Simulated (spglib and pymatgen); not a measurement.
Simulated powder pattern, Fe Kα, λ = 1.93735 Å (kinematic, ideal powder, no thermal factors, no anomalous dispersion; the 14 strongest lines at most, above 1 %, up to 2θ = 90°):

```
2θ (°)  I/Imax (%)
------  ----------
32.41          8.5
39.98           23
46.49          2.9
52.37          100
57.82           57
72.61          4.3
77.23          7.7
81.77           13
86.26          2.8
```

**Question.** To which candidate does the pattern belong?
(A) GeRh, P2₁3 (No. 198), a = b = c = 4.9084 Å, α = β = γ = 90.00°
(B) Fe6Ge5, C2/m (No. 12), a = 9.8873 Å, b = 7.8157 Å, c = 7.7979 Å, α = γ = 90.00°, β = 109.67°
(C) GeSe2, Fdd2 (No. 43), a = 12.3291 Å, b = 24.0320 Å, c = 7.9416 Å, α = β = γ = 90.00°
(D) Ge3N4, P31c (No. 159), a = b = 8.2234 Å, c = 5.9460 Å, α = β = 90.00°, γ = 120.00°

**Answer.** A, GeRh, P2₁3 (No. 198), a = b = c = 4.9084 Å, α = β = γ = 90.00°

Other candidates: Ge3N4, DFT-relaxed, Materials Project mp-672289; Fe6Ge5, DFT-relaxed, Materials Project mp-636946; GeSe2, DFT-relaxed, Materials Project mp-1190257.

Structure: Materials Project mp-20866, relaxed with DFT. By spglib and pymatgen, symprec 0.01 Å.
